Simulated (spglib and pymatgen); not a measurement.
## LuFeC2 in Amm2

Space group Amm2 (No. 38); a = 3.454 Å, b = 4.498 Å, c = 5.913 Å, α = β = γ = 90.00°

| atom | site | symmetry | x | y | z |
|---|---|---|---|---|---|
| Lu | 2a | mm2 | 0.0000 | 0.0000 | 0.9922 |
| Fe | 2b | mm2 | 0.5000 | 0.5000 | 0.8913 |
| C | 4e | m.. | 0.5000 | 0.3435 | 0.2007 |

Expand the sites to the full conventional cell.

8 atoms, in fractional coordinates:

| atom | x | y | z |
|---|---|---|---|
| Lu | 0.0000 | 0.0000 | 0.9922 |
| Lu | 0.0000 | 0.5000 | 0.4922 |
| Fe | 0.5000 | 0.0000 | 0.3913 |
| Fe | 0.5000 | 0.5000 | 0.8913 |
| C | 0.5000 | 0.1565 | 0.7007 |
| C | 0.5000 | 0.3435 | 0.2007 |
| C | 0.5000 | 0.6565 | 0.2007 |
| C | 0.5000 | 0.8435 | 0.7007 |

Coordinates from mp-1001606 of the Materials Project (computed, not measured). Worked out with spglib and pymatgen to 0.01 Å.
